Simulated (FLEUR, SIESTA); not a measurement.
A FLEUR input for a self-consistent single point of a (100) slab of Si (cut from a parent of space group no. 227; 4 atoms in the cell) (DFT, PBE, all-electron FLAPW (FLEUR, film geometry), scalar-relativistic valence):

Input of the input generator:

```
Si FLAPW
&input film=t /
7.2740793078 0.0000000000 0.0000000000
-7.2740793078 7.2740793078 0.0000000000
0.0000000000 0.0000000000 16.4502499140 13.4502499140
1.0
1.0 1.0 1.0

4
14 0.5030560000 0.0025980000 -3.7251249570
14 -0.0034720000 0.5061770000 3.7251249570
14 0.4974070000 0.4948970000 1.3504079864
14 0.0030100000 -0.0036710000 -1.2695239522

&comp jspins=1 /
&kpt div1=8 div2=6 div3=1 gamma=t /
&end /
```

```xml
<?xml version="1.0" encoding="UTF-8" standalone="no"?>
<fleurInput fleurInputVersion="0.39">
   <comment>
      Si FLAPW                                                                                            
   </comment>
   <calculationSetup>
      <cutoffs Kmax="4.1" Gmax="16.4" GmaxXC="16.4" numbands="0"/>
      <scfLoop itmax="80" minDistance="0.00001" maxIterBroyd="99" imix="Anderson" alpha="0.05" precondParam="0.8" spinf="2.0"/>
      <coreElectrons ctail="T" frcor="F" kcrel="0" coretail_lmax="0"/>
      <xcFunctional name="pbe" relativisticCorrections="F"/>
      <magnetism jspins="1"/>
      <soc l_soc="F" theta="0.0" phi="0.0" spav="F"/>
      <expertModes spex="0" secvar="F"/>
      <geometryOptimization l_f="T" forcealpha="1.0" forcemix="BFGS" epsdisp="0.00001" epsforce="0.00001"/>
      <ldaU l_linMix="F" mixParam="0.05" spinf="1.0"/>
   </calculationSetup>
   <cell>
      <bzIntegration valenceElectrons="16.0" mode="gauss" fermiSmearingEnergy="0.00367493">
         <kPointListSelection listName="default-1"/>
         <!-- k-points included here -->
         <xi:include xmlns:xi="http://www.w3.org/2001/XInclude" href="kpts.xml"> </xi:include>
      </bzIntegration>
      <!-- symmetry operations included here -->
      <xi:include xmlns:xi="http://www.w3.org/2001/XInclude" href="sym.xml"> </xi:include>
      <filmLattice scale="1.0" dVac="13.7100" dTilda="16.2100">
         <bravaisMatrixFilm>
            <row-1>    7.2740793078000001     0.0000000000000000</row-1>
            <row-2>   -7.2740793078000001     7.2740793078000001</row-2>
         </bravaisMatrixFilm>
         <vacuumEnergyParameters vacuum="1" spinUp="-.25" spinDown="-.25"/>
         <vacuumEnergyParameters vacuum="2" spinUp="-.25" spinDown="-.25"/>
      </filmLattice>
   </cell>
   <atomSpecies>
      <species name="Silicon (Si)" element="Si" atomicNumber="14">
         <mtSphere radius="1.90" gridPoints="671" logIncrement="0.017"/>
         <atomicCutoffs lmax="8" lnonsphr="6"/>
         <electronConfig flipSpins="F">
            <coreConfig>(1s1/2) (2s1/2) (2p1/2) (2p3/2)</coreConfig>
            <valenceConfig>(3s1/2) (3p1/2) (3p3/2)</valenceConfig>
            <stateOccupation state="(3p1/2)" spinUp="0.3333333333333" spinDown="0.3333333333333"/>
            <stateOccupation state="(3p3/2)" spinUp="0.6666666666667" spinDown="0.6666666666667"/>
         </electronConfig>
         <energyParameters s="3" p="3" d="3" f="4"/>
      </species>
   </atomSpecies>
   <atomGroups>
      <atomGroup species="Silicon (Si)">
         <filmPos label="                   1">-.4969440000 .0025980000 -3.7251249570</filmPos>
         <force calculate="T" relaxXYZ="TTT"/>
      </atomGroup>
      <atomGroup species="Silicon (Si)">
         <filmPos label="                   2">-.0034720000 -.4938230000 3.7251249570</filmPos>
         <force calculate="T" relaxXYZ="TTT"/>
      </atomGroup>
      <atomGroup species="Silicon (Si)">
         <filmPos label="                   3">.4974070000 .4948970000 1.3504079864</filmPos>
         <force calculate="T" relaxXYZ="TTT"/>
      </atomGroup>
      <atomGroup species="Silicon (Si)">
         <filmPos label="                   4">.0030100000 -.0036710000 -1.2695239522</filmPos>
         <force calculate="T" relaxXYZ="TTT"/>
      </atomGroup>
   </atomGroups>
   <output dos="F" band="F" slice="F">
      <checks vchk="F" cdinf="F"/>
      <bandDOS minEnergy="-.5*Htr" maxEnergy="0.5*Htr" sigma="0.015" storeEVData="T"/>
      <vacuumDOS vacdos="F" integ="F" star="F" nstars="0" locx1="0.0" locy1="0.0" locx2="0.0" locy2="0.0" nstm="0" tworkf="0.0"/>
      <unfoldingBand unfoldBand="F" supercellX="1" supercellY="1" supercellZ="1"/>
      <plotting iplot="0" polar="F">
         <plot TwoD="T" vec1="  1.0  0.0  0.0" vec2="  0.0  1.0  0.0" vec3="  0.0  0.0  1.0" zero="  0.0  0.0 -0.5" file="plot"/>
      </plotting>
      <chargeDensitySlicing numkpt="0" minEigenval="0.0" maxEigenval="0.0" nnne="0" pallst="F"/>
      <specialOutput eonly="F"/>
      <magneticCircularDichroism mcd="F" energyLo="-10.0" energyUp="0.0"/>
   </output>
  <!-- We include the file relax.xml here to enable relaxations (see documentation) -->
  <xi:include xmlns:xi="http://www.w3.org/2001/XInclude" href="relax.xml"> <xi:fallback/> </xi:include>
</fleurInput>
```

Write the same calculation as an input for SIESTA.

One input that does it (others would too):

```
# files in the folder: Si.psml (PseudoDojo PBE standard)
SystemName  Si
SystemLabel siesta

NumberOfAtoms                4
NumberOfSpecies              1
%block ChemicalSpeciesLabel
  1 14 Si
%endblock ChemicalSpeciesLabel
LatticeConstant              1.0 Ang
%block LatticeVectors
     3.849277000    0.000000000    0.000000000
    -3.849277000    3.849277000    0.000000000
     0.000000000    0.000000000   18.082800000
%endblock LatticeVectors
AtomicCoordinatesFormat      Bohr
%block AtomicCoordinatesAndAtomicSpecies
     3.640371182    0.018898058   13.340432361  1
    -3.707227245    3.681971642   20.790682275  1
     0.018257939    3.599920027   18.415965304  1
     0.048598124   -0.026703145   15.796033365  1
%endblock AtomicCoordinatesAndAtomicSpecies

XC.functional                GGA
XC.authors                   PBE
PAO.BasisSize                DZP
PAO.EnergyShift              0.01 Ry
MeshCutoff                   400 Ry
%block kgrid.MonkhorstPack
    8   0   0  0.0
    0   6   0  0.0
    0   0   1  0.0
%endblock kgrid.MonkhorstPack
OccupationFunction           MP
OccupationMPOrder            0
ElectronicTemperature        0.1 eV

MaxSCFIterations             150
SCF.Mixer.Method             Pulay
SCF.Mixer.Weight             0.1
SCF.Mixer.History            8
SCF.DM.Tolerance             1.0E-04
Diag.ParallelOverK           true
WriteForces                  true
```

Basis, cutoffs, solver keys and any potentials are the target program's own. This input uses DFT, GGA PBE, numerical atomic orbitals DZP, PseudoDojo PBE standard norm-conserving potentials (rewritten from UPF to PSML).

The starting cell comes from a database of computed structures (which also holds hypothetical and non-ambient phases and stackings), without a prior relaxation at this level. The slab is cut from that crystal, and its faces are unrelaxed. Its atoms were displaced at random.
